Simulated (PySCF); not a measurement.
Gas-phase reaction: 2 InCl + H2 = 2 InH + Cl2

Energies from PySCF (xtb for GFN2), thermal terms from the rigid-rotor harmonic-oscillator model, ideal gas at 1 bar. † marks an energy on the PBE0/def2-TZVP geometry and frequencies; other levels use their own. MP2 freezes the core. All species are closed-shell singlets. In: scalar-relativistic def2 core potential, no spin-orbit coupling. InH: computed as isolated molecules; such fragments, hydroxides, amides, oligomers or adducts are transient or little studied in the gas. MP2 isn't extrapolated to the basis-set limit; its ΔH°(298 K) is 582.1 kJ in def2-SVP and 593.0 kJ in def2-TZVPP. The harmonic model lacks anharmonicity and excited electronic states, which grow with temperature; levels with a mode under 35 cm⁻¹ are left out.

| level | ΔE electronic, kJ | ΔH°(298 K), kJ | ΔS°(298 K), J/K | ΔG°(1400 K), kJ |
|---|---|---|---|---|
| BLYP/def2-TZVP† | 560 | 549 | 11 | 537 |
| GFN2-xTB | 498 | 487 | 12 | 472 |
| M06-2X/def2-TZVP† | 591 | 580 | 11 | 569 |
| MP2/def2-SVP† | 593 | 582 | 11 | 571 |
| PBE/def2-SVP | 567 | 556 | 12 | 542 |
| PBE0/def2-QZVP† | 564 | 553 | 11 | 541 |
| PBE0/def2-SVP† | 578 | 567 | 11 | 556 |
| PBE0/def2-TZVP | 565 | 554 | 11 | 542 |
| r2SCAN/def2-TZVP† | 585 | 575 | 11 | 563 |
ΔH° is lowest at GFN2-xTB and highest at MP2/def2-SVP†. No reference value is set beside these.
